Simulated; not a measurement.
# What SiPb (model cell, started as CsCl type) distorts into, part 3 of 3

Wanted: the energy along a soft mode of SiPb (model cell, started as CsCl type) and the structure at the end.

DFT LDA, scalar-relativistic, plane waves, PAW.

So far. Step 5 (Energy along the mode, all amplitudes (two of the runs …): The lowest of the steps tried is at 0.32 Å, 7.31 meV/atom below the parent; the bottom of the well need not coincide with a step. Step 7 (The new phase in its own primitive cell): The largest force component left is 0.19 meV/Å and the pressure is -0.001 GPa, within the tolerances set. The cell now holds 24.15 Å³/atom. The relaxed cell has a, b, c = 3.594, 3.773, 7.123 Å (conventional setting).

The structure was built from a prototype and need not be the compound's stable phase.

### Step 8. Modes of the new phase, k-mesh 10×10×6

A relaxed structure may still be a saddle point, so its zone-centre modes are computed. No field response is asked, since the mesh shows no gap.

Input file input.yaml:

```yaml
crystal:
  lattice:
    - [3.5939649408, 0.0, 0.0]
    - [0.0, 3.7730550403, 0.0]
    - [0.0, 0.0, 7.1230600207]
  atoms:
    - { symbol: Pb, position: [0.25, 0.0, 0.3040280019] }
    - { symbol: Pb, position: [0.75, 0.0, 0.6959719981] }
    - { symbol: Si, position: [0.25, 0.5, 0.8915246833] }
    - { symbol: Si, position: [0.75, 0.5, 0.1084753167] }
kpoints:
  mp_grid: { grid: [10, 10, 6] }
hamiltonian:
  xc: lda
scf:
  occupations: { method: methfessel_paxton, width: 0.15 }
output:
  eigenvalues: true
phonons:
  method: dfpt
```

On the command line:

```bash
> dft run input.yaml --threads 4 --pin off --max-ram 7168MiB --backend cpu --events-out ev --progress --plain --runs-dir out
```

Numbers of over 12 decimals in the logs are rounded to 6 here.

The log of the run:

```text
zone centre: on kpoints.mp_grid the ground state, and the responses unless they are solved on pairs of k-points, stand on 144 of the mesh's 600 k-points, reduced under 4 symmetry operations, with k and −k counted as one. Each operation leaves every solved displacement unchanged or reverses it
[...]
Crystal: 4 atoms, lattice volume = 96.590 Å³
Basis set: ecut = 420 eV, 1895 PW (Γ), exchange–correlation on 60×54×96 points (8 copies of the dense FFT grid, shifted against one another)
Bands: 22, of which v1, the nominal top of the filled ones, is band 18 counted from 1 (17 counted from 0)
Symmetry: 8 space group operations
k-points: 144 of 600 (irreducible under 4 space group operations, time reversal used)
[...]
SCF iter   1: F=—  HF=-24420.626904 eV  |F-HF|=—  |Δ(HF+E_count)|=         —  Δρ=4.70e-3  dr2=4.08e-2  ethr=1.77e-3  ⟨swp⟩=7.8  Hψ=36677  notcnv=0
[...]
SCF iter  11: F=-24420.615946 eV  HF=-24420.615946 eV  |F-HF|=7.28e-12  |Δ(HF+E_count)|=  3.64e-12  S|Δr|=    0.00e0  Δρ=3.29e-8  dr2=1.62e-12  ethr=1.00e-12  ⟨swp⟩=11.0  Hψ=20401  notcnv=0
SCF 1 converged in 11 iterations: F = -24420.615946 eV  dr2 = 1.62e-12
[...]
DFPT response loops at Γ: preconditioner auto → Kerker (q_TF=auto, 2.314 Å⁻¹) (partly filled bands, converged f_vac=0.000); β = 1.00, the filter's whole step (`scf.mixing.beta` (0.50) is not read by the response loops under this deck's `scf.mixing.preconditioner`; to damp them name `kerker` or `kerker_dos`, under which they read `scf.mixing.beta`, and type it under 1.00, their step now; both keys bind the ground state too); Broyden in place of MSR1
SCF converged after 11 iterations
[...]
Free energy (F): -24420.615946 eV
[...]
Internal energy: -24420.615931 eV  (E = F + TS)
E sigma→0 (E₀):  -24420.615942 eV
Entropy (-TS):   -0.000014 eV (-0.004 meV/atom)
Fermi energy:    9.314583 eV
[...]
--- Band table (eV; the first three rows and the last of 144) ---
  k-point 0: bands = [... 14 lower, 7.8122, 7.8258, 8.7664, 10.4152, 10.4933, 11.3675, 11.4504, 13.0111, ... 4 higher]
  k-point 1: bands = [... 14 lower, 7.8545, 7.8592, 9.2324, 10.2904, 10.4337, 11.1816, 11.4513, 13.1589, ... 4 higher]
  k-point 2: bands = [... 14 lower, 7.9162, 7.9670, 9.6808, 9.9363, 10.4722, 10.8026, 11.6381, 12.6540, ... 4 higher]
  k-point 143: bands = [... 14 lower, 5.3737, 5.3737, 6.0925, 6.0925, 10.0152, 10.0152, 10.9804, 10.9804, ... 4 higher]
--- Phonons (Γ-DFPT): 6 representative perturbations + reference, on 144 of 600 k-points (Σ response iterations 18) ---
  k mesh reduced under 4 symmetry operations, with k and −k counted as one. Each operation leaves every solved displacement unchanged or reverses it
  ASR residual: 7.414e-6 → 0.000e0 eV/Å²; symmetrization residual: 1.767e-6 eV/Å²
  ASR residual per site (eV/Å²): 7.41e-6 7.41e-6 2.45e-6 2.45e-6
  Γ frequencies (cm⁻¹): 0.00 0.00 0.00 29.79 43.72 88.45 102.09 140.57 166.56 166.86 339.69 363.36
  non-analytic LO–TO correction: not included (Born effective charges unavailable; polar crystals: no LO–TO splitting at Γ)
```

The job ended after 58 s (4 threads of Arm Neoverse V1, shared host; peak memory 1.4 GiB).

This step gave:

```
sum-rule residual before enforcement                    : 7.41e-6 eV/Å²
point group                                             : mmm
highest optical mode at the zone centre (no LO-TO term) : 363.4 cm⁻¹
lowest optical zone-centre mode                         : 29.79 cm⁻¹
```

Patterns of degenerate modes are one choice out of their space. Modes at Γ, with each element's share of the kinetic energy:

| mode | frequency (cm⁻¹) | symmetry | Pb % | Si % |
| --- | --- | --- | --- | --- |
| 1 | 0.0 | acoustic | 88 | 12 |
| 2 | 0.0 | acoustic | 88 | 12 |
| 3 | 0.0 | acoustic | 88 | 12 |
| 4 | 29.8 | B3g | 89 | 11 |
| 5 | 43.7 | B2g | 100 | 0 |
| 6 | 88.5 | Ag | 100 | 0 |
| 7 | 102.1 | B3u | 12 | 88 |
| 8 | 140.6 | B1u | 12 | 88 |
| 9 | 166.6 | B2u | 12 | 88 |
| 10 | 166.9 | B3g | 11 | 89 |
| 11 | 339.7 | Ag | 0 | 100 |
| 12 | 363.4 | B2g | 0 | 100 |

Displacements in mode 4 (29.8 cm⁻¹), the largest set to 1:
```
Pb1  0.00  1.00  0.00
Pb2  0.00 -1.00  0.00
Si3  0.00 -0.95  0.00
Si4  0.00  0.95  0.00
```

Displacements in mode 9 (166.6 cm⁻¹), the largest set to 1:
```
Pb1  0.00 -0.14  0.00
Pb2  0.00 -0.14  0.00
Si3  0.00  1.00  0.00
Si4  0.00  1.00  0.00
```

Before it was imposed, the acoustic sum rule was missed by 7.4e-6 eV/Å². Small misses are needed for a sound result but don't prove that mesh and cutoff are converged. The lowest optical mode is real, 29.8 cm⁻¹.

### Step 9. What came out

```yaml
unstable_mode_of_the_parent: q = (0, -0.5, -0.5), 49i cm⁻¹
depth_at_the_lowest_point_sampled: 7.31 meV/atom
largest_atomic_shift_at_that_point: 0.32 Å
space_group_reached_within_0p01_a: Pmma
energy_gained_over_the_parent_first_relaxation_on_the_mesh_of_the_frozen_mode: 189 meV/atom
volume_per_atom_phase_reached: 24.1 Å³
lowest_optical_zone_centre_mode_phase_reached: 29.8 cm⁻¹
highest_optical_mode_at_the_zone_centre_no_lo_to_term_phase_reached: 363 cm⁻¹
```

Along this mode the structure falls into Pmma, 189 meV/atom below the parent. At the parent's cell the well is 7.31 meV/atom deep on the steps tried, with its lowest point at a shift of 0.32 Å. Relaxing atoms and cell changes the gain by +181.93 meV/atom against the lowest step (energies at zero smearing). Most of the total comes from this relaxation. The new phase has no imaginary mode at the zone centre of its cell; other wavevectors were not checked. Of the 3 patterns followed to their end from this parent, this one reaches the lowest energy. Each path keeps the symmetry of its pattern, so a lower phase may lie along a pattern not tried. With no gap, or one that is small against the smearing, the frequencies hang on the k mesh and the smearing, most of all near Kohn anomalies. Spin-orbit coupling is left out, which can matter for the heavy elements here. The starting cell was built on a prototype and not taken from a measurement, so the phase need not exist.

[Logs are printed without paths, hosts, clocks, repeated set-up lines and the standing remarks that a program may print on its own settings, such as how far it seeks lower states.]

[Hosts, paths, dates, database ids (printed as entryN), source tags and the programs' standing remarks are cut or masked in the printed files.]
